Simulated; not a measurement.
Space group Pm-3m (No. 221); a = 3.2646 Å, b = 3.2646 Å, c = 3.2646 Å, α = 90.00°, β = 90.00°, γ = 90.00°

| atom | site | symmetry | x | y | z |
|---|---|---|---|---|---|
| Mg | 1a | m-3m | 0.0000 | 0.0000 | 0.0000 |
| S | 1b | m-3m | 0.5000 | 0.5000 | 0.5000 |

Q: With the formal charges Mg +2, S -2, give the electrostatic site potentials and the Ewald energy per formula unit.

A: Ewald energy -35.91 eV per MgS (-3465 kJ/mol). Potentials: Mg (1a) -17.96 V, S (1b) 17.96 V (zero of potential: the cell average). This is the point-charge term alone, without repulsion, polarisation or covalency.

Relaxed structure: r2SCAN, not spin-polarised, no dispersion term. This is a model phase: the elements were set into a structure type, and it need not exist. By spglib and pymatgen, symprec 0.01 Å.
